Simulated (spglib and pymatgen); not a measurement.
Rb$_{2}$AgI$_{3}$: one structure

Space group Pnma (No. 62); a = 10.372 Å, b = 4.933 Å, c = 20.101 Å, α = 90.00°, β = 90.00°, γ = 90.00°

```tsv
atom	site	symmetry	x	y	z
Rb	4c	.m.	0.0803	0.2500	0.7119
Rb	4c	.m.	0.2558	0.2500	0.4578
Ag	4c	.m.	0.1374	0.2500	0.1362
I	4c	.m.	0.1856	0.2500	0.2766
I	4c	.m.	0.3799	0.2500	0.0707
I	4c	.m.	0.0050	0.7500	0.1027
```

Problem. Treat the ions as point charges Rb +1, Ag +1, I -1: what are the Madelung potentials and the lattice sum per formula unit?

Solution. Ewald energy -21.52 eV per Rb2AgI3 (-2076 kJ/mol). Potentials: Rb (4c at 0.080, 0.250, 0.712) -6.49 V, Rb (4c at 0.256, 0.250, 0.458) -6.97 V, Ag (4c) -7.81 V, I (4c at 0.186, 0.250, 0.277) 7.29 V, I (4c at 0.380, 0.250, 0.071) 6.72 V, I (4c at 0.005, 0.750, 0.103) 7.75 V (zero of potential: the cell average). This is the point-charge term alone, without repulsion, polarisation or covalency.

Structure: Materials Project mp-23399, relaxed with DFT. By spglib and pymatgen, symprec 0.01 Å.
